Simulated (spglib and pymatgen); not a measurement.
# RbTmS2 in R-3m

Space group R-3m, hexagonal axes (No. 166); a = 4.002 Å, b = 4.002 Å, c = 22.919 Å, α = 90.00°, β = 90.00°, γ = 120.00°

```json
[
 {"atom": "Rb", "site": "3a", "symmetry": "-3m", "x": "0.0000", "y": "0.0000", "z": "0.0000"},
 {"atom": "Tm", "site": "3b", "symmetry": "-3m", "x": "0.0000", "y": "0.0000", "z": "0.5000"},
 {"atom": "S", "site": "6c", "symmetry": "3m", "x": "0.0000", "y": "0.0000", "z": "0.2299"}
]
```

All Tm atoms are moved by 0.15 Å along [110], the rest is kept.

Question: Give the symmetry of the changed crystal and its independent sites.

Answer: Monoclinic, point group 2 (order 2, from 12), Pearson symbol mS8. Geometry alone; nothing is said of energy. Sites in one of the equivalent settings:

Space group C2 (No. 5); a = 6.931 Å, b = 4.002 Å, c = 7.982 Å, α = γ = 90.00°, β = 106.83°

```csv
atom,site,symmetry,x,y,z
Rb,2a,2,0.0000,0.0000,0.0000
Tm,2b,2,0.5000,0.0375,0.5000
S,4c,1,0.2299,0.0000,0.6897
```

The structure is the DFT-relaxed one (GGA, GGA+U or r2SCAN) of Materials Project entry mp-9368. (spglib and pymatgen; tolerance 0.01 Å.)
